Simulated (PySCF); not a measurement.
Gas-phase reaction: F₂ + O₂ ⇌ 2 FO

Method: PySCF energies (xtb for GFN2) plus ideal-gas RRHO corrections (1 bar). 'Table' is the NASA 1993 thermochemical table (part measured, part estimated). 6-31G* has spherical d functions here. Open shells (unrestricted): O₂ (multiplicity 3), FO (multiplicity 2); the rest are closed-shell singlets. GFN2 has no spin-polarisation term. Spin-orbit splitting is ignored; it lowers the true energy and changes the entropy of FO. The table's entry may be an old estimate for FO (not checked at source).

HF/6-31G* gives ΔH°(298 K) = 123.3 kJ.

### Question
What does GFN2-xTB give, and where does the table lie?

### Answer
GFN2-xTB: 206.3 kJ. Table: 217.6 kJ.
